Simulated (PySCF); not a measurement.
H5Ge2 (SMILES [GeH2][GeH3]), doublet, geometry from GFN2-xTB; TPSS/STO-3G run with PySCF.

Here is a job for PySCF.
```python
from pyscf import gto, scf, dft

mol = gto.Mole()
mol.atom = '''
    Ge    1.23258525    0.09637649    0.18776274
    Ge   -1.17416721   -0.06661367   -0.13067655
    H     1.74738047    0.69260219   -1.16266780
    H     1.74929896   -1.35567231   -0.07498030
    H    -1.89411738   -0.70056848    1.03398933
    H    -1.84520912    1.27552802   -0.28867929
    H    -1.62673007   -0.86429961   -1.33441975
'''
mol.basis = 'sto-3g'
mol.spin = 1
mol.verbose = 4
mol.build()

mf = dft.UKS(mol)
mf.xc = 'tpss'
mf.DIIS = scf.EDIIS
mf.kernel()
```

It wrote (shortened):

```
PySCF version 2.14.0

[INPUT] verbose = 4
[INPUT] num. atoms = 7
[INPUT] num. electrons = 69
[INPUT] charge = 0
[INPUT] spin (= nelec alpha-beta = 2S) = 1
[INPUT] symmetry False subgroup None
[INPUT] Mole.unit = angstrom
[INPUT] Symbol           X                Y                Z      unit          X                Y                Z       unit  Magmom
[...]
nuclear repulsion = 305.476850043143
number of shells = 21
number of NR pGTOs = 123
number of NR cGTOs = 41
basis = sto-3g
ecp = {}

******** <class 'pyscf.dft.uks.UKS'> ********
method = UKS
initial guess = minao
damping factor = 0
level_shift factor = 0
DIIS = <class 'pyscf.scf.diis.EDIIS'>
diis_start_cycle = 1
diis_space = 8
diis_damp = 0
SCF conv_tol = 1e-09
SCF conv_tol_grad = None
SCF max_cycles = 50
direct_scf = True
direct_scf_tol = 1e-13
number electrons alpha = 35  beta = 34
XC library pyscf.dft.libxc version 7.1.2
    S. Lehtola, C. Steigemann, M. J. T. Oliveira, and M. A. L. Marques,  SoftwareX 7, 1–5 (2018)
XC functionals = tpss
    J. Tao, J. P. Perdew, V. N. Staroverov, and G. E. Scuseria,  Phys. Rev. Lett. 91, 146401 (2003)
    J. P. Perdew, J. Tao, V. N. Staroverov, and G. E. Scuseria,  J. Chem. Phys. 120, 6898 (2004)
    J. Tao, J. P. Perdew, V. N. Staroverov, and G. E. Scuseria,  Phys. Rev. Lett. 91, 146401 (2003)
    J. P. Perdew, J. Tao, V. N. Staroverov, and G. E. Scuseria,  J. Chem. Phys. 120, 6898 (2004)
radial grids:
    Treutler-Ahlrichs [JCP 102, 346 (1995); DOI:10.1063/1.469408] (M4) radial grids

becke partition: Becke, JCP 88, 2547 (1988); DOI:10.1063/1.454033
pruning grids: <function nwchem_prune>
grids dens level: 3
symmetrized grids: False
atomic radii adjust function: <function treutler_atomic_radii_adjust>
small_rho_cutoff = 0
Set gradient conv threshold to 3.16228e-05
tot grids = 90320
init E= -4104.26222945371

cycle= 1 E= -4108.86738876726  delta_E= -4.61  |g|= 0.411  |ddm|= 2.04
cycle= 2 E= -4107.32104636919  delta_E= 1.55  |g|=  1.7  |ddm|=    3
cycle= 3 E= -4108.94404567288  delta_E= -1.62  |g|= 0.298  |ddm|= 2.86
cycle= 4 E= -4108.94404567384  delta_E= -9.6e-10  |g|= 0.298  |ddm|= 5.91e-09
cycle= 5 E= -4108.94404567866  delta_E= -4.82e-09  |g|= 0.298  |ddm|= 2.97e-08
cycle= 6 E= -4108.94404567115  delta_E= 7.51e-09  |g|= 0.298  |ddm|= 4.62e-08
cycle= 7 E= -4108.94404568721  delta_E= -1.61e-08  |g|= 0.298  |ddm|= 9.89e-08
cycle= 8 E= -4108.94404567251  delta_E= 1.47e-08  |g|= 0.298  |ddm|= 9.06e-08
[...]
cycle= 19 E= -4108.84623581221  delta_E= -7.8e-08  |g|= 0.453  |ddm|= 2.37e-07
cycle= 20 E= -4061.00911966914  delta_E= 47.8  |g|= 7.85  |ddm|= 8.35
cycle= 21 E= -4063.27576004022  delta_E= -2.27  |g|= 7.42  |ddm|= 8.82
cycle= 22 E= -4105.94265992537  delta_E= -42.7  |g|= 1.37  |ddm|=    7
cycle= 23 E= -4106.3608830725  delta_E= -0.418  |g|= 1.32  |ddm|= 0.578
cycle= 24 E= -4106.36088307215  delta_E= 3.52e-10  |g|= 1.32  |ddm|= 1.49e-09
cycle= 25 E= -4106.36088307119  delta_E= 9.62e-10  |g|= 1.32  |ddm|= 1.6e-08
cycle= 26 E= -4106.36088307391  delta_E= -2.72e-09  |g|= 1.32  |ddm|= 1.94e-08
cycle= 27 E= -4106.36088309658  delta_E= -2.27e-08  |g|= 1.32  |ddm|= 1.08e-07
cycle= 28 E= -4106.36088307243  delta_E= 2.42e-08  |g|= 1.32  |ddm|= 1.14e-07
cycle= 29 E= -4050.95445940282  delta_E= 55.4  |g|= 3.43  |ddm|= 8.16
cycle= 30 E= -4055.58431883837  delta_E= -4.63  |g|= 4.97  |ddm|= 8.48
cycle= 31 E= -4105.78650076823  delta_E= -50.2  |g|= 1.41  |ddm|= 7.42
cycle= 32 E= -4105.89401569363  delta_E= -0.108  |g|= 1.39  |ddm|= 0.168
cycle= 33 E= -4105.89401567485  delta_E= 1.88e-08  |g|= 1.39  |ddm|= 3.7e-08
cycle= 34 E= -4105.89401568931  delta_E= -1.45e-08  |g|= 1.39  |ddm|= 3.12e-08
cycle= 35 E= -4105.89401570726  delta_E= -1.8e-08  |g|= 1.39  |ddm|= 4.02e-08
cycle= 36 E= -4105.89401572878  delta_E= -2.15e-08  |g|= 1.39  |ddm|= 6.48e-08
cycle= 37 E= -4105.89401571881  delta_E= 9.97e-09  |g|= 1.39  |ddm|= 1.03e-07
cycle= 38 E= -4050.77918538441  delta_E= 55.1  |g|= 3.39  |ddm|= 8.14
cycle= 39 E= -4056.12909985293  delta_E= -5.35  |g|= 5.28  |ddm|= 8.48
cycle= 40 E= -4105.85895917238  delta_E= -49.7  |g|=  1.4  |ddm|= 7.42
cycle= 41 E= -4105.8663614996  delta_E= -0.0074  |g|=  1.4  |ddm|= 0.0211
cycle= 42 E= -4105.86636174023  delta_E= -2.41e-07  |g|=  1.4  |ddm|= 3.04e-07
cycle= 43 E= -4105.86636175169  delta_E= -1.15e-08  |g|=  1.4  |ddm|= 1.44e-08
cycle= 44 E= -4105.86636210934  delta_E= -3.58e-07  |g|=  1.4  |ddm|= 6.86e-07
cycle= 45 E= -4105.86636174071  delta_E= 3.69e-07  |g|=  1.4  |ddm|= 7.3e-07
cycle= 46 E= -4105.86636172361  delta_E= 1.71e-08  |g|=  1.4  |ddm|= 2.31e-08
cycle= 47 E= -4050.76437442644  delta_E= 55.1  |g|= 3.39  |ddm|= 8.15
cycle= 48 E= -4056.09466231921  delta_E= -5.33  |g|= 5.26  |ddm|= 8.48
cycle= 49 E= -4105.86532248368  delta_E= -49.8  |g|=  1.4  |ddm|= 7.42
cycle= 50 E= -4105.865404575  delta_E= -8.21e-05  |g|=  1.4  |ddm|= 0.000509
SCF not converged.
SCF energy = -4105.865404575 after 50 cycles  <S^2> = 0.75039627  2S+1 = 2.0003962
```

Convergence was not reached.
